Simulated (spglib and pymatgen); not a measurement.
# Lu(AlCu)6: one structure

```
Lu(AlCu)6
1.0
   -2.48941     4.24714     4.31381
    2.48941    -4.24714     4.31381
    2.48941     4.24714    -4.31381
Lu Al Cu
1 6 6
Cartesian
  0.00000   0.00000   0.00000
  0.00000   0.00000   5.62374
  0.00000   0.00000   3.00388
  0.00000   2.93682   0.00000
  0.00000   5.55747   0.00000
  2.48941   0.00000   1.71577
  0.00000   4.24714   2.59804
  1.24470   2.12357   2.15691
  1.24470   2.12357  -2.15691
 -1.24470   2.12357   2.15691
  1.24470  -2.12357   2.15691
  0.00000   2.30518   4.31381
  2.48941   1.94196   0.00000
```

Q: Give the reciprocal lattice vectors (with 2π) and the volume of the Brillouin zone.

A: rows in 1/Å:
```
0.0000  0.7397  0.7283
1.2620  0.0000  0.7283
1.2620  0.7397  0.0000
```

Zone volume 1.360 Å⁻³.

Q: How many irreducible k-points remain of a Γ-centred 8×8×8 mesh, with time reversal?

A: 95 of 512.

Q: Which high-symmetry points and path would a band plot use?

A: This is not unique; one that fits is the path of Hinuma et al. (seekpath, lattice type oI1): Γ–X, X–F_2, Σ_0–Γ, Γ–Y_0, U_0–X, Γ–R, R–W, W–S, S–Γ, Γ–T, T–W.

| point | k1 | k2 | k3 |
|---|---|---|---|
| Γ | 0.0000 | 0.0000 | 0.0000 |
| X | 0.5000 | 0.5000 | -0.5000 |
| F_2 | 0.3333 | 0.6667 | -0.3333 |
| Σ_0 | -0.3333 | 0.3333 | 0.3333 |
| Y_0 | 0.4923 | -0.4923 | 0.4923 |
| U_0 | 0.5077 | 0.4923 | -0.4923 |
| R | 0.0000 | 0.5000 | 0.0000 |
| W | 0.2500 | 0.2500 | 0.2500 |
| S | 0.5000 | 0.0000 | 0.0000 |
| T | 0.0000 | 0.0000 | 0.5000 |

The structure is the DFT-relaxed one (GGA, GGA+U or r2SCAN) of Materials Project entry mp-1222454. By spglib and pymatgen, symprec 0.01 Å.
